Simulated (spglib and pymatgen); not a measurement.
An unreduced description of a crystal follows.

```
CELL_PARAMETERS angstrom
      0.00000    -6.44744     6.11191
      3.41950     6.44744     0.00000
      3.41950     6.44744     6.11191
ATOMIC_POSITIONS crystal
  As 0.32116 0.41249 0.46993
  As 0.68194 0.27327 0.60915
  As 0.67634 0.87215 0.51027
  As 0.32676 0.02257 0.35985
  Mo 0.06238 0.46547 0.41695
  Mo 0.94072 0.84381 0.03861
  Ti 0.06632 0.45706 0.92536
  Ti 0.93678 0.82752 0.55490
```

### Question
Determine the space group and list the independent atoms.

### Answer
Orthorhombic, point group mm2, Pearson symbol oP8; the primitive cell holds 8 atoms. Sites, in one of the equivalent choices of origin:

Space group Pmc2₁ (No. 26); a = 3.4195 Å, b = 6.4474 Å, c = 6.1119 Å, α = β = γ = 90.00°

```csv
atom,site,symmetry,x,y,z
Ti,2a,m..,0.0000,0.4352,0.0045
Mo,2b,m..,0.5000,0.0608,0.9921
As,2b,m..,0.5000,0.3196,0.3039
As,2a,m..,0.0000,0.1748,0.6994
```

Structure: Materials Project mp-1216734, relaxed with DFT. By spglib and pymatgen, symprec 0.01 Å.
